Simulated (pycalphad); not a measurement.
All values are pycalphad results on the COST 507 light-alloy database (1999) (1 atm), not direct measurements. These are 1990s assessments: newer ones move some temperatures and phases. Phase fractions are per mole of atoms.

**Question.** Give the equilibrium state of Mn-6.75Ti (at.%) at 957 °C.

**Answer.** CUB_A13, fraction 0.751, with 6.0 Ti at.%; CBCC_A12, fraction 0.249, with 8.9 Ti at.%.

CBCC_A12 is α-Mn; CUB_A13 is β-Mn.
